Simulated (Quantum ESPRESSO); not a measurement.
# How the k mesh moves the magnetism of Cr3SnN

Wanted: the cheapest choice of the k mesh that holds the magnetic results of Cr3SnN.

Calculated with Quantum ESPRESSO 7.5; PBE; plane waves with GBRV 1.5 PBE potentials, no spin-orbit coupling (settings of the first rung).

## Step 1: The starting structure

Symmetry: Pm-3m, No. 221, cubic system. Conventional cell: a = 3.937 Å, b = 3.937 Å, c = 3.937 Å, α = 90.00°, β = 90.00°, γ = 90.00°. Nearest to Cr lie 2 N at 1.97 Å. Nearest to Sn lie 12 Cr at 2.78 Å. Nearest to N lie 6 Cr at 1.97 Å. Farther neighbours and most contacts between anions are not listed.

The cell comes from Materials Project 2023-11-01, a database of computed structures, and need not be the stable phase.

## Step 2: Rung 1, start ferro +++

ASE passes magmoms on as starting_magnetization. pw.x reads values of 1 or more as Bohr magnetons; where all are smaller, it reads them as fractions of the valence charge.

pw.py reads:

```python
from ase import Atoms
from ase.calculators.espresso import Espresso, EspressoProfile

atoms = Atoms(['Cr', 'Cr', 'Cr', 'Sn', 'N'],
    cell=[[3.936886, 0.0, 0.0],
         [0.0, 3.936886, 0.0],
         [0.0, 0.0, 3.936886]],
    scaled_positions=[[0.5, 0.0, 0.5],
         [0.0, 0.5, 0.5],
         [0.5, 0.5, 0.0],
         [0.0, 0.0, 0.0],
         [0.5, 0.5, 0.5]],
    pbc=True,
    magmoms=[2.5, 2.5, 2.5, 0.0, 0.0])
input_data = {
    'control': {'calculation': 'scf', 'prefix': 'pwscf', 'outdir': './tmp', 'disk_io': 'nowf'},
    'system': {'ecutwfc': 40.0, 'ecutrho': 280.0, 'nbnd': 44, 'occupations': 'smearing', 'smearing': 'fd', 'degauss': 0.00999582, 'nspin': 2},
    'electrons': {'conv_thr': 1e-08, 'electron_maxstep': 150, 'mixing_beta': 0.3},
}
atoms.calc = Espresso(
    profile=EspressoProfile(command='mpirun -n 2 pw.x -nk 1', pseudo_dir='pseudo'),
    pseudopotentials={'Sn': 'sn_pbe_v1.4.uspp.F.UPF', 'N': 'n_pbe_v1.2.uspp.F.UPF', 'Cr': 'cr_pbe_v1.5.uspp.F.UPF'},
    input_data=input_data,
    kpts=(2, 2, 2),
    koffset=(0, 0, 0))
atoms.get_potential_energy()
energy = atoms.calc.results['free_energy']
print(f'free energy: {energy:.6f} eV')
print('site moments (muB):', atoms.get_magnetic_moments().round(3))
```

espresso.pwi reads:

```
&CONTROL
   calculation      = 'scf'
   outdir           = './tmp'
   prefix           = 'pwscf'
   disk_io          = 'nowf'
   pseudo_dir       = 'pseudo'
/
&SYSTEM
   nbnd             = 44
   ecutwfc          = 40.0
   ecutrho          = 280.0
   occupations      = 'smearing'
   degauss          = 0.00999582
   smearing         = 'fd'
   nspin            = 2
   starting_magnetization(1) = 2.5
   starting_magnetization(2) = 0.0
   starting_magnetization(3) = 0.0
   ntyp             = 3
   nat              = 5
   ibrav            = 0
/
&ELECTRONS
   electron_maxstep = 150
   conv_thr         = 1e-08
   mixing_beta      = 0.3
/
&IONS
/
&CELL
/
&FCP
/
&RISM
/
ATOMIC_SPECIES
Cr  51.9961 cr_pbe_v1.5.uspp.F.UPF
Sn  118.71 sn_pbe_v1.4.uspp.F.UPF
N  14.007 n_pbe_v1.2.uspp.F.UPF

K_POINTS automatic
2 2 2  0 0 0

CELL_PARAMETERS angstrom
3.93688600000000 0.00000000000000 0.00000000000000
0.00000000000000 3.93688600000000 0.00000000000000
0.00000000000000 0.00000000000000 3.93688600000000

ATOMIC_POSITIONS angstrom
Cr  1.9684430000 0.0000000000 1.9684430000  
Cr  0.0000000000 1.9684430000 1.9684430000  
Cr  1.9684430000 1.9684430000 0.0000000000  
Sn  0.0000000000 0.0000000000 0.0000000000  
N  1.9684430000 1.9684430000 1.9684430000
```

On the command line:

```bash
OMP_NUM_THREADS=1 python3 pw.py > pw.log
```

Log:

```text
free energy: -9603.938922 eV
site moments (muB): [ 1.085  1.085  1.085 -0.034 -0.108]

--- espresso.pwo ---
Program PWSCF v.7.5 starts

Warning: card &CELL ignored
Warning: card &FCP ignored
Warning: card &RISM ignored

     Message from routine setup:
     using ibrav=0 with symmetry is DISCOURAGED, use correct ibrav instead

     R & G space division:  proc/nbgrp/npool/nimage =       2
     Subspace diagonalization in iterative solution of the eigenvalue problem:

     Parallelization info
     --------------------
     sticks:   dense  smooth     PW     G-vecs:    dense   smooth      PW
     Min         614     348    110                16265     6998    1234
     Max         615     349    111                16266     6999    1235
     Sum        1229     697    221                32531    13997    2469

     Using Slab Decomposition

     bravais-lattice index     =            0
     lattice parameter (alat)  =       7.4396  a.u.
     unit-cell volume          =     411.7704 (a.u.)^3
     number of atoms/cell      =            5
     number of atomic types    =            3
     number of electrons       =        61.00
     number of Kohn-Sham states=           44
     kinetic-energy cutoff     =      40.0000  Ry
     charge density cutoff     =     280.0000  Ry
     scf convergence threshold =      1.0E-08
     mixing beta               =       0.3000
     number of iterations used =            8  plain     mixing
     Exchange-correlation= SLA  PW   PBE  PBE
                           (   1   4   3   4   0   0   0)

     celldm(1)=   7.439636  celldm(2)=   0.000000  celldm(3)=   0.000000
     celldm(4)=   0.000000  celldm(5)=   0.000000  celldm(6)=   0.000000

     crystal axes: (cart. coord. in units of alat)
               a(1) = (   1.000000   0.000000   0.000000 )
               a(2) = (   0.000000   1.000000   0.000000 )
               a(3) = (   0.000000   0.000000   1.000000 )

     reciprocal axes: (cart. coord. in units 2 pi/alat)
               b(1) = (  1.000000  0.000000  0.000000 )
               b(2) = (  0.000000  1.000000  0.000000 )
               b(3) = (  0.000000  0.000000  1.000000 )

     PseudoPot. # 1 for Cr read from file:
     cr_pbe_v1.5.uspp.F.UPF
     Pseudo is Ultrasoft + core correction, Zval = 14.0

     PseudoPot. # 2 for Sn read from file:
     sn_pbe_v1.4.uspp.F.UPF
     Pseudo is Ultrasoft + core correction, Zval = 14.0

     PseudoPot. # 3 for N  read from file:
     n_pbe_v1.2.uspp.F.UPF
     Pseudo is Ultrasoft + core correction, Zval =  5.0

     atomic species   valence    mass     pseudopotential
     Cr               14.00    51.99610     Cr( 1.00)
     Sn               14.00   118.71000     Sn( 1.00)
     N                 5.00    14.00700     N ( 1.00)

     Starting magnetic structure
     atomic species   magnetization
     Cr              0.179
     Sn              0.000
     N               0.000

     48 Sym. Ops., with inversion, found

   Cartesian axes

     site n.     atom                  positions (alat units)
         1        Cr     tau(   1) = (   0.5000000   0.0000000   0.5000000  )
         2        Cr     tau(   2) = (   0.0000000   0.5000000   0.5000000  )
         3        Cr     tau(   3) = (   0.5000000   0.5000000   0.0000000  )
         4        Sn     tau(   4) = (   0.0000000   0.0000000   0.0000000  )
         5        N      tau(   5) = (   0.5000000   0.5000000   0.5000000  )

     number of k points=     4  Fermi-Dirac smearing, width (Ry)=  0.0100
                       cart. coord. in units 2pi/alat
        k(    1) = (   0.0000000   0.0000000   0.0000000), wk =   0.1250000
        k(    2) = (   0.0000000   0.0000000  -0.5000000), wk =   0.3750000
        k(    3) = (   0.0000000  -0.5000000  -0.5000000), wk =   0.3750000
        k(    4) = (  -0.5000000  -0.5000000  -0.5000000), wk =   0.1250000

     Dense  grid:    32531 G-vectors     FFT dimensions: (  40,  40,  40)

     Smooth grid:    13997 G-vectors     FFT dimensions: (  30,  30,  30)

     Check: negative core charge=   -0.000008
     Generating pointlists ...
     new r_m :   0.2063 (alat units)  1.5344 (a.u.) for type    1
     new r_m :   0.2917 (alat units)  2.1700 (a.u.) for type    2
     new r_m :   0.2063 (alat units)  1.5344 (a.u.) for type    3

     Initial potential from superposition of free atoms

     starting charge      56.9999, renormalised to      61.0000

     negative rho (up, down):  3.892E-03 2.707E-03
     Starting wfcs are   43 randomized atomic wfcs +    1 random wfcs

     Self-consistent Calculation

     iteration #  1     ecut=    40.00 Ry     beta= 0.30
     Davidson diagonalization with overlap
     ethr =  1.00E-02,  avg # of iterations =  5.4

     negative rho (up, down):  4.058E-03 3.801E-03

     total energy              =    -704.63377413 Ry
     estimated scf accuracy    <       7.38945843 Ry

     total magnetization       =     2.75 Bohr mag/cell
     absolute magnetization    =     3.00 Bohr mag/cell

     iteration #  2     ecut=    40.00 Ry     beta= 0.30
     Davidson diagonalization with overlap
     ethr =  1.00E-02,  avg # of iterations =  2.6

     negative rho (up, down):  3.042E-03 4.127E-03

     total energy              =    -705.76414894 Ry
     estimated scf accuracy    <       0.89837912 Ry

     total magnetization       =     5.11 Bohr mag/cell
     absolute magnetization    =     5.52 Bohr mag/cell

     [... further iterations left out ...]

     iteration # 14     ecut=    40.00 Ry     beta= 0.30
     Davidson diagonalization with overlap
     ethr =  3.49E-10,  avg # of iterations =  3.2

     negative rho (up, down):  1.064E-03 4.892E-03

     total energy              =    -705.87655280 Ry
     estimated scf accuracy    <       0.00000003 Ry

     total magnetization       =     3.93 Bohr mag/cell
     absolute magnetization    =     4.26 Bohr mag/cell

     iteration # 15     ecut=    40.00 Ry     beta= 0.30
     Davidson diagonalization with overlap
     ethr =  4.93E-11,  avg # of iterations =  2.5

     negative rho (up, down):  1.064E-03 4.892E-03

     Magnetic moment per site  (integrated on atomic sphere of radius R)
     atom   1 (R=0.206)  charge= 10.9855  magn=  1.0850
     atom   2 (R=0.206)  charge= 10.9855  magn=  1.0850
     atom   3 (R=0.206)  charge= 10.9855  magn=  1.0850
     atom   4 (R=0.292)  charge= 11.7669  magn= -0.0336
     atom   5 (R=0.206)  charge=  4.3551  magn= -0.1078

     End of self-consistent calculation

     [... lines left out ...]
     the Fermi energy is    17.8386 ev

!    total energy              =    -705.87655292 Ry
     estimated scf accuracy    <          7.7E-10 Ry
     smearing contrib. (-TS)   =      -0.01943871 Ry
     internal energy E=F+TS    =    -705.85711420 Ry

     The total energy is F=E-TS. E is the sum of the following terms:
     one-electron contribution =    -233.32364498 Ry
     hartree contribution      =     156.90359098 Ry
     xc contribution           =    -116.23631479 Ry
     ewald contribution        =    -513.20074541 Ry

     total magnetization       =     3.93 Bohr mag/cell
     absolute magnetization    =     4.27 Bohr mag/cell

     convergence has been achieved in  15 iterations

=------------------------------------------------------------------------------=
   JOB DONE.
=------------------------------------------------------------------------------=
```

It took 13 s on 2 MPI ranks of Arm Neoverse V2, shared host; peak memory 0.32 GiB.

Spin moment in the atom's sphere by atom:

| atom | spin moment in the atom's sphere (μB) |
| --- | --- |
| Cr1 | 1.08 |
| Cr2 | 1.08 |
| Cr3 | 1.08 |
| Sn4 | -0.03 |
| N5 | -0.11 |

Read from the output:

- magnetization: 3.931 μB
- final state: ferromagnetic

## Step 3: Rung 1, start ferri ++-

Changes to pw.py since step 2:

```diff
@@ -13,6 +13,6 @@
     pbc=True,
-    magmoms=[2.5, 2.5, 2.5, 0.0, 0.0])
+    magmoms=[2.5, 2.5, -2.5, 0.0, 0.0])
 input_data = {
     'control': {'calculation': 'scf', 'prefix': 'pwscf', 'outdir': './tmp', 'disk_io': 'nowf'},
-    'system': {'ecutwfc': 40.0, 'ecutrho': 280.0, 'nbnd': 44, 'occupations': 'smearing', 'smearing': 'fd', 'degauss': 0.00999582, 'nspin': 2},
+    'system': {'ecutwfc': 40.0, 'ecutrho': 280.0, 'nbnd': 42, 'occupations': 'smearing', 'smearing': 'fd', 'degauss': 0.00999582, 'nspin': 2},
     'electrons': {'conv_thr': 1e-08, 'electron_maxstep': 150, 'mixing_beta': 0.3},
```

On the command line:

```bash
OMP_NUM_THREADS=1 python3 pw.py > pw.log
```

Log:

```text
     [... lines left out ...]
free energy: -9603.911679 eV
site moments (muB): [ 1.148  1.148 -1.612 -0.017 -0.034]
--- espresso.pwo ---
Program PWSCF v.7.5 starts
     [... lines left out ...]
     number of atoms/cell      =            5
     [... lines left out ...]
     number of electrons       =        61.00
     number of Kohn-Sham states=           42
     kinetic-energy cutoff     =      40.0000  Ry
     charge density cutoff     =     280.0000  Ry
     scf convergence threshold =      1.0E-08
     [... lines left out ...]
     16 Sym. Ops., with inversion, found
     [... lines left out ...]
     number of k points=     6  Fermi-Dirac smearing, width (Ry)=  0.0100
     [... lines left out ...]
     iteration # 21     ecut=    40.00 Ry     beta= 0.30
     [... lines left out ...]
     Magnetic moment per site  (integrated on atomic sphere of radius R)
     atom   1 (R=0.206)  charge= 10.9862  magn=  1.1479
     atom   2 (R=0.206)  charge= 10.9862  magn=  1.1479
     atom   3 (R=0.206)  charge= 10.9900  magn= -1.6124
     atom   4 (R=0.292)  charge= 11.7762  magn= -0.0167
     atom   5 (R=0.206)  charge=  4.3600  magn= -0.0337
     [... lines left out ...]
     the Fermi energy is    17.9762 ev
!    total energy              =    -705.87455061 Ry
     estimated scf accuracy    <          3.8E-09 Ry
     smearing contrib. (-TS)   =      -0.02197303 Ry
     [... lines left out ...]
     total magnetization       =     0.81 Bohr mag/cell
     absolute magnetization    =     5.12 Bohr mag/cell
     convergence has been achieved in  21 iterations
```

The job ended after 24 s (2 MPI ranks; peak memory 0.34 GiB).

Spin moment in the atom's sphere by atom:

| atom | spin moment in the atom's sphere (μB) |
| --- | --- |
| Cr1 | 1.15 |
| Cr2 | 1.15 |
| Cr3 | -1.61 |
| Sn4 | -0.02 |
| N5 | -0.03 |

This step gave:

```yaml
magnetization: 0.809 μB
final_state: ferrimagnetic
```

## Step 4: Rung 2, start ferro +++

pw.py reads:

```python
from ase import Atoms
from ase.calculators.espresso import Espresso, EspressoProfile

atoms = Atoms(['Cr', 'Cr', 'Cr', 'Sn', 'N'],
    cell=[[3.936886, 0.0, 0.0],
         [0.0, 3.936886, 0.0],
         [0.0, 0.0, 3.936886]],
    scaled_positions=[[0.5, 0.0, 0.5],
         [0.0, 0.5, 0.5],
         [0.5, 0.5, 0.0],
         [0.0, 0.0, 0.0],
         [0.5, 0.5, 0.5]],
    pbc=True,
    magmoms=[2.5, 2.5, 2.5, 0.0, 0.0])
input_data = {
    'control': {'calculation': 'scf', 'prefix': 'pwscf', 'outdir': './tmp', 'disk_io': 'nowf'},
    'system': {'ecutwfc': 40.0, 'ecutrho': 280.0, 'nbnd': 44, 'occupations': 'smearing', 'smearing': 'fd', 'degauss': 0.00999582, 'nspin': 2},
    'electrons': {'conv_thr': 1e-08, 'electron_maxstep': 150, 'mixing_beta': 0.3},
}
atoms.calc = Espresso(
    profile=EspressoProfile(command='mpirun -n 2 pw.x -nk 2', pseudo_dir='pseudo'),
    pseudopotentials={'Sn': 'sn_pbe_v1.4.uspp.F.UPF', 'N': 'n_pbe_v1.2.uspp.F.UPF', 'Cr': 'cr_pbe_v1.5.uspp.F.UPF'},
    input_data=input_data,
    kpts=(4, 4, 4),
    koffset=(0, 0, 0))
atoms.get_potential_energy()
energy = atoms.calc.results['free_energy']
print(f'free energy: {energy:.6f} eV')
print('site moments (muB):', atoms.get_magnetic_moments().round(3))
```

On the command line:

```bash
OMP_NUM_THREADS=1 python3 pw.py > pw.log
```

Log:

```text
     [... lines left out ...]
free energy: -9604.468442 eV
site moments (muB): [ 0.579  0.579  0.579 -0.037 -0.052]
--- espresso.pwo ---
Program PWSCF v.7.5 starts
     [... lines left out ...]
     number of atoms/cell      =            5
     [... lines left out ...]
     number of electrons       =        61.00
     number of Kohn-Sham states=           44
     kinetic-energy cutoff     =      40.0000  Ry
     charge density cutoff     =     280.0000  Ry
     scf convergence threshold =      1.0E-08
     [... lines left out ...]
     48 Sym. Ops., with inversion, found
     [... lines left out ...]
     number of k points=    10  Fermi-Dirac smearing, width (Ry)=  0.0100
     [... lines left out ...]
     iteration # 18     ecut=    40.00 Ry     beta= 0.30
     [... lines left out ...]
     Magnetic moment per site  (integrated on atomic sphere of radius R)
     atom   1 (R=0.206)  charge= 10.9644  magn=  0.5792
     atom   2 (R=0.206)  charge= 10.9644  magn=  0.5792
     atom   3 (R=0.206)  charge= 10.9644  magn=  0.5792
     atom   4 (R=0.292)  charge= 11.7949  magn= -0.0372
     atom   5 (R=0.206)  charge=  4.3643  magn= -0.0517
     [... lines left out ...]
     the Fermi energy is    17.6628 ev
!    total energy              =    -705.91547198 Ry
     estimated scf accuracy    <          3.7E-09 Ry
     smearing contrib. (-TS)   =      -0.02658276 Ry
     [... lines left out ...]
     total magnetization       =     2.03 Bohr mag/cell
     absolute magnetization    =     2.25 Bohr mag/cell
     convergence has been achieved in  18 iterations
```

Wall time 25 s (2 MPI ranks); peak memory 0.36 GiB; 50 s of CPU time.

Numbers from this step:

- magnetization: 2.032 μB
- final state: ferromagnetic
- largest moment: 0.5792 μB

## Step 5: Rung 2, start ferri ++-

Changes to pw.py since step 4:

```diff
@@ -13,6 +13,6 @@
     pbc=True,
-    magmoms=[2.5, 2.5, 2.5, 0.0, 0.0])
+    magmoms=[2.5, 2.5, -2.5, 0.0, 0.0])
 input_data = {
     'control': {'calculation': 'scf', 'prefix': 'pwscf', 'outdir': './tmp', 'disk_io': 'nowf'},
-    'system': {'ecutwfc': 40.0, 'ecutrho': 280.0, 'nbnd': 44, 'occupations': 'smearing', 'smearing': 'fd', 'degauss': 0.00999582, 'nspin': 2},
+    'system': {'ecutwfc': 40.0, 'ecutrho': 280.0, 'nbnd': 42, 'occupations': 'smearing', 'smearing': 'fd', 'degauss': 0.00999582, 'nspin': 2},
     'electrons': {'conv_thr': 1e-08, 'electron_maxstep': 150, 'mixing_beta': 0.3},
```

On the command line:

```bash
OMP_NUM_THREADS=1 python3 pw.py > pw.log
```

Log:

```text
     [... lines left out ...]
free energy: -9604.565112 eV
site moments (muB): [ 1.001  1.001 -1.51  -0.018 -0.019]
--- espresso.pwo ---
Program PWSCF v.7.5 starts
     [... lines left out ...]
     number of atoms/cell      =            5
     [... lines left out ...]
     number of electrons       =        61.00
     number of Kohn-Sham states=           42
     kinetic-energy cutoff     =      40.0000  Ry
     charge density cutoff     =     280.0000  Ry
     scf convergence threshold =      1.0E-08
     [... lines left out ...]
     16 Sym. Ops., with inversion, found
     [... lines left out ...]
     number of k points=    18  Fermi-Dirac smearing, width (Ry)=  0.0100
     [... lines left out ...]
     iteration # 20     ecut=    40.00 Ry     beta= 0.30
     [... lines left out ...]
     Magnetic moment per site  (integrated on atomic sphere of radius R)
     atom   1 (R=0.206)  charge= 10.9711  magn=  1.0008
     atom   2 (R=0.206)  charge= 10.9711  magn=  1.0008
     atom   3 (R=0.206)  charge= 10.9743  magn= -1.5096
     atom   4 (R=0.292)  charge= 11.8066  magn= -0.0177
     atom   5 (R=0.206)  charge=  4.3722  magn= -0.0189
     [... lines left out ...]
     the Fermi energy is    17.7653 ev
!    total energy              =    -705.92257707 Ry
     estimated scf accuracy    <          3.3E-09 Ry
     smearing contrib. (-TS)   =      -0.02122476 Ry
     [... lines left out ...]
     total magnetization       =     0.56 Bohr mag/cell
     absolute magnetization    =     4.57 Bohr mag/cell
     convergence has been achieved in  20 iterations
```

Run time: 43 s. Hardware: 2 MPI ranks; peak memory 0.38 GiB; 86 s of CPU time.

Numbers from this step:

| Quantity | Value |
| --- | --- |
| magnetization | 0.561 μB |
| final state | ferrimagnetic |
| largest moment | 1.510 μB |

## Step 6: Rung 4, start ferro +++

Changes to pw.py since step 5:

```diff
@@ -13,6 +13,6 @@
     pbc=True,
-    magmoms=[2.5, 2.5, -2.5, 0.0, 0.0])
+    magmoms=[2.5, 2.5, 2.5, 0.0, 0.0])
 input_data = {
     'control': {'calculation': 'scf', 'prefix': 'pwscf', 'outdir': './tmp', 'disk_io': 'nowf'},
-    'system': {'ecutwfc': 40.0, 'ecutrho': 280.0, 'nbnd': 42, 'occupations': 'smearing', 'smearing': 'fd', 'degauss': 0.00999582, 'nspin': 2},
+    'system': {'ecutwfc': 40.0, 'ecutrho': 280.0, 'nbnd': 44, 'occupations': 'smearing', 'smearing': 'fd', 'degauss': 0.00999582, 'nspin': 2},
     'electrons': {'conv_thr': 1e-08, 'electron_maxstep': 150, 'mixing_beta': 0.3},
@@ -23,3 +23,3 @@
     input_data=input_data,
-    kpts=(4, 4, 4),
+    kpts=(6, 6, 6),
     koffset=(0, 0, 0))
```

On the command line:

```bash
OMP_NUM_THREADS=1 python3 pw.py > pw.log
```

Log:

```text
     [... lines left out ...]
free energy: -9604.451153 eV
site moments (muB): [ 0.625  0.625  0.625 -0.04  -0.055]
--- espresso.pwo ---
Program PWSCF v.7.5 starts
     [... lines left out ...]
     number of atoms/cell      =            5
     [... lines left out ...]
     number of electrons       =        61.00
     number of Kohn-Sham states=           44
     kinetic-energy cutoff     =      40.0000  Ry
     charge density cutoff     =     280.0000  Ry
     scf convergence threshold =      1.0E-08
     [... lines left out ...]
     48 Sym. Ops., with inversion, found
     [... lines left out ...]
     number of k points=    20  Fermi-Dirac smearing, width (Ry)=  0.0100
     [... lines left out ...]
     iteration # 18     ecut=    40.00 Ry     beta= 0.30
     [... lines left out ...]
     Magnetic moment per site  (integrated on atomic sphere of radius R)
     atom   1 (R=0.206)  charge= 10.9648  magn=  0.6246
     atom   2 (R=0.206)  charge= 10.9648  magn=  0.6246
     atom   3 (R=0.206)  charge= 10.9648  magn=  0.6246
     atom   4 (R=0.292)  charge= 11.7972  magn= -0.0399
     atom   5 (R=0.206)  charge=  4.3649  magn= -0.0548
     [... lines left out ...]
     the Fermi energy is    17.6512 ev
!    total energy              =    -705.91420124 Ry
     estimated scf accuracy    <          1.8E-09 Ry
     smearing contrib. (-TS)   =      -0.02757404 Ry
     [... lines left out ...]
     total magnetization       =     2.20 Bohr mag/cell
     absolute magnetization    =     2.43 Bohr mag/cell
     convergence has been achieved in  18 iterations
```

It took 43 s on 2 MPI ranks; peak memory 0.38 GiB.

Numbers from this step:

```yaml
magnetization: 2.197 μB
final_state: ferromagnetic
largest_moment: 0.6246 μB
```

[end of part 1 of 2]

[Logs and program files are shortened in this print: banners, set-up blocks, solver, clock and traceback lines can be left out without a mark of their own.]

[Logs are printed without paths, hosts, clocks, repeated set-up lines and the standing remarks that a program may print on its own settings, such as how far it seeks lower states.]

[Hosts, paths, dates, database ids (printed as entryN), source tags and the programs' standing remarks are cut or masked in the printed files.]

[Where a cell is said to come from a database of computed structures, the database is the Materials Project.]
